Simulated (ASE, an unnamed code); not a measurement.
# Convergence of a linear-scaling basis for twisted fluorographene monolayer on bilayer, 38.21° (84 atoms), part 2 of 2

Aim: test how closely localised support functions follow the reference on twisted fluorographene monolayer on bilayer, 38.21° (84 atoms), and at what cost. A setting counts as converged where the r.m.s. difference of forces stays under 1 % of the r.m.s. force.

unnamed code; Kohn-Sham DFT, PBE+D3(BJ), PAW (set soft_2), plane waves.

The cell: 42 C and 42 F. The cell is under 6 Å thick along two periodic directions. Beside vacuum, support functions can miss their usual error bounds without a warning.

So far: Starting point; Plane-wave single point.

## (3) Distances and neighbours

These statistics describe the geometry on which the runs were made.

Normalised to the volume that the atoms fill. Pair distribution functions g(r), in bins of 0.1 Å:

```
r (Å)  total    C-C   C-F   F-F
 1.25   0.00   0.00  0.00  0.00
 1.35   3.34   0.00  6.68  0.00
 1.45   0.24   0.00  0.48  0.00
 1.55   3.78  15.10  0.00  0.00
 1.65   0.31   1.22  0.00  0.00
 1.75   0.00   0.00  0.00  0.00
 1.85   0.00   0.00  0.00  0.00
 1.95   0.00   0.00  0.00  0.00
 2.05   0.00   0.00  0.00  0.00
 2.15   0.00   0.00  0.00  0.00
 2.25   0.00   0.00  0.00  0.00
 2.35   2.37   0.00  4.75  0.00
 2.45   1.18   0.00  2.36  0.00
 2.55   3.07   6.33  0.00  5.94
 2.65   2.95   5.71  0.00  6.09
 2.75   0.00   0.00  0.00  0.00
 2.85   0.04   0.00  0.04  0.08
 2.95   4.69   0.00  9.37  0.00
 3.05   1.21   4.41  0.00  0.42
 3.15   0.05   0.00  0.00  0.19
 3.25   0.28   0.00  0.00  1.12
 3.35   0.09   0.00  0.00  0.35
 3.45   0.09   0.00  0.03  0.32
 3.55   2.40   0.00  3.24  3.14
 3.65   0.01   0.00  0.00  0.05
 3.75   0.00   0.00  0.00  0.00
 3.85   0.13   0.00  0.00  0.52
 3.95   0.63   2.53  0.00  0.00
 4.05   0.65   2.55  0.00  0.04
 4.15   0.24   0.00  0.00  0.98
 4.25   0.02   0.00  0.04  0.00
 4.35   1.90   0.00  3.68  0.24
 4.45   2.06   1.71  1.37  3.78
 4.55   1.36   2.30  0.25  2.64
 4.65   0.55   0.00  1.11  0.00
 4.75   1.41   0.00  2.82  0.00
 4.85   0.33   0.00  0.08  1.17
 4.95   0.53   0.00  1.00  0.13
 5.05   0.05   0.00  0.03  0.15
 5.15   1.91   1.49  0.68  4.81
 5.25   0.83   1.51  0.19  1.44
 5.35   1.45   0.00  2.76  0.27
 5.45   0.86   2.76  0.34  0.00
 5.55   0.36   0.00  0.71  0.00
```

Bonds by pair of elements; cutoffs follow the first minimum of g(r), held within bounds set by covalent radii, and pairs that aren't listed don't count as bonded:

| pair A-B | cutoff (Å) | bonds | mean length (Å) | spread (Å) | shortest (Å) | B about A | A about B |
| --- | --- | --- | --- | --- | --- | --- | --- |
| C-C | 1.85 | 63 | 1.58 | 0.015 | 1.54 | 3 | 3 |
| C-F | 1.62 | 42 | 1.38 | 0.015 | 1.34 | 1 | 1 |

How many atoms have how many bonded neighbours:

```
element  mean   1   4
      C     4   0  42
      F     1  42   0
```

Bond angles (no mean is given where the spread exceeds 20°):

```
angle  count  mean (°)  spread (°)
C-C-C    126       111         0.8
C-C-F    126       108         0.9
```

By these cutoffs all C atoms have 4 and all F atoms have 1 bonded neighbour. The C-C-C angle averages 111° with a spread of 0.8°.

The surroundings of C37, which bears the longest force, nearest first, numbered as they follow in the input and with coordinates relative to it.

| atom | x | y | z | distance (Å) | bonds | Löwdin charge (e) | Fx | Fy | Fz (eV/Å) |
| --- | --- | --- | --- | --- | --- | --- | --- | --- | --- |
| C37 | 0.00 | 0.00 | 0.00 | 0.00 | 4 | 0.29 | -0.82 | 0.16 | 1.47 |
| F39 | -0.02 | 0.00 | 1.41 | 1.41 | 1 | -0.23 | -0.01 | -0.02 | -0.77 |
| C38 | 0.97 | -1.14 | -0.44 | 1.56 | 4 | 0.30 | 0.04 | 0.31 | -0.97 |
| C42 | 0.46 | 1.42 | -0.45 | 1.56 | 4 | 0.29 | 0.58 | 0.05 | -1.01 |
| C30 | -1.50 | -0.28 | -0.48 | 1.60 | 4 | 0.30 | 0.55 | 0.07 | 0.18 |
| F40 | 0.97 | -1.15 | -1.83 | 2.37 | 1 | -0.22 | 0.02 | 0.02 | 0.08 |
| F44 | 0.48 | 1.42 | -1.84 | 2.37 | 1 | -0.23 | -0.13 | 0.07 | 0.47 |
| F32 | -1.49 | -0.29 | -1.84 | 2.38 | 1 | -0.21 | -0.14 | -0.05 | -0.26 |
| C49 | 1.94 | 1.70 | 0.01 | 2.58 | 4 | 0.29 | 0.36 | 0.32 | 0.82 |
| C33 | 0.47 | -2.54 | 0.02 | 2.58 | 4 | 0.29 | 0.16 | -0.29 | 0.68 |
| C45 | 2.44 | -0.86 | 0.03 | 2.59 | 4 | 0.29 | 0.09 | 0.40 | 0.51 |
| C53 | -1.98 | -1.70 | 0.03 | 2.61 | 4 | 0.29 | -0.21 | 0.02 | 0.18 |
| C29 | -2.48 | 0.86 | 0.01 | 2.62 | 4 | 0.29 | 0.26 | 0.11 | 0.51 |
| C41 | -0.51 | 2.58 | 0.03 | 2.63 | 4 | 0.29 | -0.40 | -0.99 | 0.06 |

The column of bonds counts only the pairs C-C within 1.85 Å, C-F within 1.62 Å; other neighbours, such as metal atoms beside each other in a compound, aren't counted, and periodic images can show an atom twice.

## (4) Support functions medium

The cell is solved in localised support functions. Besides, the program derives a nominal cutoff of 631 eV for this run, against the reference's 420.

This step: Kohn-Sham DFT, PBE+D3(BJ), PAW (set soft_2), localised support functions (medium) (unnamed code).

Input file input.yaml:

```yaml
crystal:
  lattice:
    - [6.879, 0.0, 0.0]
    - [-3.4395, 5.95739, 0.0]
    - [0.0, 0.0, 31.44]
  atoms:
    [... the 84 atom lines of step 2 ...]
kpoints:
  mp_grid: { grid: [2, 2, 1] }
hamiltonian:
  xc: pbe
  dispersion: d3bj
scf:
  occupations: { method: fixed }
  eigensolver: { kind: { support_functions: { accuracy: medium } } }
  mixing: { beta: 0.2 }
  max_iter: 150
output:
  forces: true
  eigenvalues: true
```

The run is started by

```bash
$ dft run input.yaml --threads 8 --pin off --max-ram 15872MiB --backend cpu --events-out ev --progress --plain --runs-dir out
```

Numbers of over 12 decimals in the logs are rounded to 6 here.

Output:

```text
Warning: scf.eigensolver.kind.support_functions: disabling space-group detection — the functions' gradient is summed over unrotated k-points, so no spatial operation reduces the k-mesh or symmetrises the density; time reversal is kept, so that k and −k are solved as one point where they differ and the mesh holds both, and exact exchange and, on two spinor components, a DFT+U term hold to it where the run has them: [...]
Warning: basis.ecutwfc = 631 eV, auto-derived: no grid that the accuracy of the support functions lays serves the files at the lower one that their records recommend; a deck with other species or settings can derive another value
settings of this run that can trade accuracy for cost: scf.eigensolver.kind.support_functions [...]
[...]
Crystal: 84 atoms, lattice volume = 1288.439 Å³
Basis set: ecut = 631 eV, 46371 PW (Γ), exchange–correlation on 120×120×540 points (8 copies of the dense FFT grid, shifted against one another)
Bands: 278, of which v1, the nominal top of the filled ones, is band 231 counted from 1 (230 counted from 0)
Symmetry: 1 space group operations
k-points: 4
[...]
SCF iter   1: F=—  HF=-44445.431767 eV  |F-HF|=—  |Δ(HF+E_count)|=         —  Δρ=9.71e-2  dr2=5.43e1  ethr=1.00e-1
[...]
SCF iter  16: F=-44449.616257 eV  HF=-44449.616258 eV  |F-HF|=1.65e-7  |Δ(HF+E_count)|=   1.45e-6  Δρ=7.40e-6  dr2=5.11e-7  ethr=1.12e-9
SCF 1 converged in 16 iterations: F = -44449.633274 eV  dr2 = 5.11e-7
[...]
SCF converged after 16 iterations
Stability not checked: this state was not tested for a lower state beside it, because the mixer in use, unlike msr1, does not test its closes by its own steps (another_mixer; see scf.mixing.algorithm and scf.lower_state_search)
Free energy (F): -44449.633274 eV
[...]
Internal energy: -44449.633274 eV  (E = F + TS)
E sigma→0 (E₀):  -44449.633274 eV
Fermi energy:    -0.704535 eV
[...]
--- Forces (eV/Å), atoms counted from 1 ---
  atom   1  C     -0.59114370    -0.26969074     0.24193962
  atom   2  C      0.05082832     0.82348169     0.45785083
  atom   3  F      0.05792525     0.09229593    -0.09816443
  atom   4  F     -0.08229469    -0.02974673    -0.67148370
  atom   5  C      0.03630560     0.02191252    -0.97892922
  atom   6  C      0.65789954    -0.12446501     0.87271803
  atom   7  F      0.07883093    -0.07062991     0.72986110
  atom   8  F     -0.19008712     0.02224183    -0.77015082
  atom   9  C      0.03146264    -0.09511826    -0.14289482
  atom  10  C     -0.07087496     0.27692638    -0.64621704
  atom  11  F     -0.03093085     0.02754651     0.50002611
  atom  12  F      0.10842383    -0.05549943     0.66226521
  atom  13  C     -0.35546400    -0.19352240     0.77055666
  atom  14  C      0.05798961    -0.05460023    -0.62275932
[...]
atom  83  F     -0.12709248    -0.28116833    -0.79249647
  atom  84  F      0.09922957     0.04521891     0.06375980
  max |Σ_I F_I| component: 2.35e-3 eV/Å
--- Band table (eV) ---
[...]
```

Wall time 80 s (8 threads of AMD EPYC 9R45, shared host); peak memory 4.9 GiB.

The program notes that the band table was not solved further than the SCF left it and it switched symmetry off.

Keys that differ from the reference: support_functions.accuracy = "medium", scf.max_iter = 150 and scf.mixing.beta = 0.2.

Forces differ from the reference by 4.3 meV/Å r.m.s., 1.0 % of their size, over a tolerance of 1 %; the energy by -7.2 meV/atom. It took 80 s and 16 cycles; the reference's time can't be set against it, since the two runs asked for unlike analyses.

## (5) Cost against change

Differences are against the plane-wave reference (Kohn-Sham DFT, PBE+D3(BJ), PAW (set soft_2), plane waves), whose r.m.s. force component is 0.415 eV/Å. Energies are set beside the reference only for runs with its functional, potentials and electron count. Times are for 8 threads of AMD EPYC 9R45, shared host. The reference's time includes the DOS and grids, which some other runs skip.

```
                     run  Δ force, r.m.s. (meV/Å)  share of r.m.s. force (%)  Δ energy (meV/atom)  Δ gap (eV)  cycles  time  host memory (GiB)
               reference                        -                          -                    -           -       8  11 s                6.8
support functions medium                     4.32                       1.04                -7.22      4.0e-4      16  80 s                4.9
```

## (6) Outcome

| Item | Value |
| --- | --- |
| free energy per atom | -529.1551 eV/atom |
| r.m.s. force component | 0.4154 eV/Å |
| gap (highest filled to lowest empty level) | 2.885 eV |
| potential in mid-vacuum, over the Fermi level | 7.627 eV |
| wall time of the 2 DFT runs | 90 s |

**Reading.** Against plane waves at 420 eV, the forces differ by 4.3 meV/Å (1.0 %) with support functions medium. At 84 atoms the run with support functions medium takes roughly 7.4 times the time of plane waves (whose run also made extra analyses, so the like-for-like ratio is larger), in 16 SCF cycles against 8. In energy the support functions at preset levels lie below plane waves at 420 eV. Their grid holds more waves than that cutoff, so part of the difference is likely the reference's own basis error.

The highest filled and lowest empty levels differ by 2.88 eV on the run's k-points; the mesh holds the band edges only if they fold onto it, so the gap at this level can be narrower or closed, while semilocal functionals tend to narrow gaps against experiment. The potential stands 7.64 eV above the highest filled level over the upper face and 7.62 eV under the lower one, a reading of the ionisation potential at this level on the run's k-points, but a rough one: there is no dipole correction, and the values are taken inside the vacuum, not at the faces. Counting bonds as in the table, all C atoms have 4 and all F atoms have 1 bonded neighbour.

**Limits.** The geometry was built by rule, was displaced at random and isn't relaxed at this level: its force components are 0.42 eV/Å r.m.s.

[Logs are printed without paths, hosts, clocks, repeated set-up lines and the standing remarks that a program may print on its own settings, such as how far it seeks lower states.]

[Hosts, paths, dates, database ids (printed as entryN), source tags and the programs' standing remarks are cut or masked in the printed files.]
